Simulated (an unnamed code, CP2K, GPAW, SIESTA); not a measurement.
One structure in several programs: BaS (Fm-3m, 2 atoms in the cell)

Band-structure calculation.

```yaml
crystal:
  lattice:
    - [0.00000, 3.19500, 3.19500]
    - [3.19500, 0.00000, 3.19500]
    - [3.19500, 3.19500, 0.00000]
  atoms:
    - { symbol: Ba, position: [0.00000, 0.00000, 0.00000] }
    - { symbol: S, position: [0.50000, 0.50000, 0.50000] }
```

Shared settings, as the unnamed code writes them: kpoints.mp_grid.grid = 7 7 7; scf.occupations.method = fermi_dirac; scf.occupations.width = 0.0007 Ry. Potentials and cutoffs stand in the table.

| code | model | gap along the path (eV) | smallest direct gap (eV) | cutoff |
|---|---|---|---|---|
| GPAW | PBE, GPAW PAW datasets PBE (gpaw-data 1.0.1) | 2.13 | 2.26 | 550 eV |
| unnamed code | PBE, default PAW files | 2.21 | 2.31 | default |
| SIESTA | GGA PBE, numerical atomic orbitals DZP, PseudoDojo PBE standard norm-conserving potentials (rewritten from UPF to PSML) | 3.20 | 3.20 | grid 350 Ry |
| CP2K | PBE, GPW, DZVP-MOLOPT-SR-GTH basis, GTH-PBE potentials (GTH_POTENTIALS) | 2.72 | 2.87 | grid 500 Ry |

The spread over the programs that give each value: gap along the path within 1.07 eV; smallest direct gap within 0.94 eV.

SIESTA and CP2K use small atom-centred bases, whose incompleteness enters pressures, forces and empty levels differently from a plane-wave cutoff.

In the gap along the path, CP2K and SIESTA stand apart from the plane-wave programs.

The starting cell has typed, rounded lattice constants, without a prior relaxation at this level.

Left out of this page: Quantum ESPRESSO, Elk and FLEUR (not drawn, or without a comparable value); ABINIT (failed or unconverged).

Keys are those of the unnamed code.
